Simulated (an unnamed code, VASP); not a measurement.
# NaI in two plane-wave programs, part 2 of 2

Wanted: the spread between two codes on one cell, functional and k mesh. The cell is taken from a series of VASP runs on this material, whose earlier steps may have relaxed, scaled or displaced it; both programs get it as it stands.

VASP 6.6.1 and the unnamed code.

So far. Step 4 (Comparison): The walks stopped with -0.03 GPa left in the unnamed code and -0.01 GPa in VASP; each walk ends within a tolerance, so the volume difference is uncertain by about these residues over the bulk modulus, most in soft cells.

**5. VASP: zone-centre phonons, LDA**

Level of this step: LDA; plane waves and PAW (I, Na_pv) (VASP).

Second derivatives magnify differences that forces hide, and they need a tight electronic threshold. The cell compared in this pair holds 63.26 Å³, against 61.43 Å³ for the pair before.

INCAR

```
SYSTEM = NaI
PREC = Accurate
ENCUT = 500
EDIFF = 1E-08
NELM = 100
ISMEAR = 0
SIGMA = 0.03
LREAL = .FALSE.
ALGO = Normal
GGA = CA
NBANDS = 13
LORBIT = 11
LWAVE = .FALSE.
LCHARG = .FALSE.
KPAR = 4
IBRION = 8
LEPSILON = .TRUE.
LPEAD = .TRUE.
ISIF = 2
```

POSCAR

```
NaI
1.0
    0.0000000000      3.1624854945      3.1624854945
    3.1624854945      0.0000000000      3.1624854945
    3.1624854945      3.1624854945      0.0000000000
I Na
1 1
Direct
    0.5000000000      0.5000000000      0.5000000000
    0.0000000000      0.0000000000      0.0000000000
```

KPOINTS

```
Automatic mesh
0
Gamma
12 12 12
0 0 0
```

The projector-augmented-wave data sets are I and Na_pv (LDA family, release 64).

Launch:

```console
$ mpirun -np 4 vasp_std
```

Numbers of over 12 decimals in the logs are rounded to 6 here.

The log of the run:

```text
[... set-up lines as in an earlier step ...]
 entering main loop
       N       E                     dE             d eps       ncg     rms          rms(c)
DAV:   1     0.787420080176E+02    0.78742E+02   -0.65700E+03  1880   0.945E+02
DAV:   2     0.535616564571E-02   -0.78737E+02   -0.73027E+02  1981   0.219E+02
DAV:   3    -0.593702866918E+01   -0.59424E+01   -0.59057E+01  2440   0.603E+01
DAV:   4    -0.608009575895E+01   -0.14307E+00   -0.14303E+00  2300   0.953E+00
[...]
DAV:  10    -0.601379134656E+01    0.59601E-06   -0.17153E-05  2616   0.506E-02    0.493E-03
DAV:  11    -0.601379119605E+01    0.15050E-06   -0.10099E-06  2433   0.134E-02    0.392E-03
DAV:  12    -0.601379119928E+01   -0.32251E-08   -0.53438E-08  2297   0.220E-03
   1 F= -.60137912E+01 E0= -.60137912E+01  d E =-.297888E-12
 Linear response reoptimize wavefunctions to high precision
DAV:   1    -0.601379119858E+01    0.70395E-09   -0.29156E-09  2263   0.421E-04
DAV:   2    -0.601379119859E+01   -0.15007E-10   -0.10941E-10  1311   0.856E-05
 Linear response to external field (no local field effect), progress :
[...]
RMM:  13    -0.839942465843E-01    0.30449E-08    0.10975E-08  4859   0.113E-05    0.580E-07
 first order change of Fermi-energy   0.14108E-03
 force on displaced ion       1 direction 1 :  -1.055   0.000   0.000
 Born effective charge ion    1 direction 1 :  -1.176   0.000   0.000
 Linear response progress:
  Degree of freedom:   2/  2
       N       E                     dE             d eps       ncg     rms          rms(c)
RMM:   1    -0.157863335893E+00   -0.15786E+00   -0.34748E-01  4617   0.537E+00
RMM:   2    -0.161756766179E+00   -0.38934E-02   -0.21307E-02  6807   0.101E+00    0.223E-02
RMM:   3    -0.161884329886E+00   -0.12756E-03   -0.54668E-04  8009   0.176E-01    0.934E-03
RMM:   4    -0.161916132259E+00   -0.31802E-04   -0.43767E-05  8643   0.456E-02    0.293E-03
[...]
RMM:   8    -0.161924624687E+00    0.26450E-06   -0.90267E-09  8964   0.418E-04    0.386E-05
RMM:   9    -0.161924687639E+00   -0.62952E-07   -0.54819E-09  9316   0.198E-04    0.272E-05
RMM:  10    -0.161924687375E+00    0.26347E-09   -0.66606E-09  9531   0.106E-04    0.211E-05
 first order change of Fermi-energy  -0.21272E-04
 force on displaced ion       2 direction 1 :  -1.067   0.000   0.000
 Born effective charge ion    2 direction 1 :   1.176   0.000   0.000
 Born effective charges drift removed
 Linear response finished
```

OUTCAR, selected parts (step 5):

```text
  Total       -0.2302642     -0.2302642     -0.2302642      0.0000000     -0.0000000      0.0000000
  in kB       -5.8320513     -5.8320513     -5.8320513      0.0000000     -0.0000000      0.0000000
  external PRESSURE =      -5.8320513 kB  Pullay stress =       0.0000000 kB

 POSITION                                       TOTAL-FORCE (eV/Angst)
 -----------------------------------------------------------------------------------
      3.16249      3.16249      3.16249         0.000000     -0.000000     -0.000000
      0.00000      0.00000      0.00000        -0.000000      0.000000      0.000000
 -----------------------------------------------------------------------------------
    total drift:                                0.000000      0.000000      0.000000

 MACROSCOPIC STATIC DIELECTRIC TENSOR (including local field effects in DFT)
 ------------------------------------------------------
           3.571047     0.000000    -0.000000
           0.000000     3.571047    -0.000000
           0.000000    -0.000000     3.571047
 ------------------------------------------------------

 MACROSCOPIC STATIC DIELECTRIC TENSOR IONIC CONTRIBUTION
 ------------------------------------------------------
           3.731014     0.000000    -0.000000
           0.000000     3.731014     0.000000
          -0.000000     0.000000     3.731014
 ------------------------------------------------------

[... 2 further parts left out ...]
```

Energies printed during the response cycles are not total energies of the cell.

**6. The unnamed code: zone-centre phonons, LDA**

The same cell, functional (in two slightly different forms) and mesh now go to the unnamed code, which takes its cutoff from its data sets.

The cell is taken from a series of VASP runs on this material, whose earlier steps may have relaxed, scaled or displaced it; both programs get it as it stands.

input.yaml

```yaml
crystal:
  lattice:
    - [0.0, 3.1624854945, 3.1624854945]
    - [3.1624854945, 0.0, 3.1624854945]
    - [3.1624854945, 3.1624854945, 0.0]
  atoms:
    - { symbol: I, position: [0.5, 0.5, 0.5] }
    - { symbol: Na, position: [0.0, 0.0, 0.0] }
hamiltonian:
  xc: lda
  pseudopotentials: { kind: paw }
kpoints:
  mp_grid: { grid: [12, 12, 12] }
scf:
  occupations: { method: fixed }
phonons:
  method: dfpt
  qpoints: [[0, 0, 0]]
  dielectric: true
  rigid_motions: translations
```

Launch:

```console
$ dft run input.yaml --threads 4 --pin off --max-ram 9216MiB --backend cpu --events-out ev --progress --plain --runs-dir out
```

The log of the run:

```text
[...]
Crystal: 2 atoms, lattice volume = 63.258 Å³
Basis set: ecut = 420 eV, 1243 PW (Γ), exchange–correlation on 60×60×60 points (8 copies of the dense FFT grid, shifted against one another)
Bands: 17, of which v1, the nominal top of the filled ones, is band 13 counted from 1 (12 counted from 0)
Symmetry: 48 space group operations
k-points: 163 of 1728 (irreducible under 8 space group operations, time reversal used)
[...]
173.38      1             1.6467
  optical modes at Γ + LO–TO along q̂ = [0.0000, 0.0000, 1.0000]:
      ω (cm⁻¹)  modes    IR ((D/Å)²/amu)
        120.52      2             3.2933
        173.38      1             1.6467
--- Phonons (arbitrary-q DFPT): 1 explicit q-point ---
  q = [0, 0, 0] (of the zone-centre solve; hermiticity 4.65e-6, symmetrization 4.67e-12): -0.00 -0.00 -0.00 120.52 120.52 120.52
  sum rule: each row above includes the acoustic sum rule's correction from the zone centre's row sums; it moved no ω² by more than (1.23 cm⁻¹)²
[key lines of the parts left out:]
SCF converged after 7 iterations
Free energy (F): -8825.007358 eV
Fermi energy:    3.435239 eV
```

Elapsed: 16 s, on 4 threads of Intel Xeon Platinum 8488C (Sapphire Rapids), shared host; peak memory 0.91 GiB; 58 s of CPU time.

**7. Differences**

The two programs side by side:

| quantity | unnamed code | VASP | difference |
| --- | --- | --- | --- |
| ε∞ xx | 3.57 | 3.57 | +0.07 % |
| ε∞ yy | 3.57 | 3.57 | +0.07 % |
| ε∞ zz | 3.57 | 3.57 | +0.07 % |
| Born charge of I1 (mean of the diagonal) (e) | -1.18 | -1.18 | 0.00 |
| Born charge of Na2 (mean of the diagonal) (e) | 1.18 | 1.18 | 0.00 |
| optical mode 1 to 3 (cm⁻¹) | 120.5 | 122.0 | -1.21 % |

Modes are paired by rising frequency and degeneracy, not by their patterns, so a pair may still set unlike modes beside each other.

**8. Outcome**

* difference in volume (relaxation of cell and atoms, LDA): 0.029 %
* r.m.s. difference of the optical zone-centre modes, each program's sorted by frequency (zone-centre phonons, LDA): 1.5 cm⁻¹
* difference in optical mode 1 to 3 (zone-centre phonons, LDA): -1.2 %

The difference in volume is 0.029 % (relaxation of cell and atoms, LDA), within the 1.2 % picked in this series as the mark of a large difference, as far as the stopping tolerances let one tell. Among the rows given in per cent, the largest difference of the zone-centre phonons, LDA pair is in optical mode 1 to 3, -1.2 %. How closely two codes agree says nothing of how well the functional describes the real material.

[Lines on the potential files, build, host, timing and source positions are cut from VASP's logs without a mark.]

[Logs are printed without paths, hosts, clocks, repeated set-up lines and the standing remarks that a program may print on its own settings, such as how far it seeks lower states.]

[Hosts, paths, dates, database ids (printed as entryN), source tags and the programs' standing remarks are cut or masked in the printed files.]
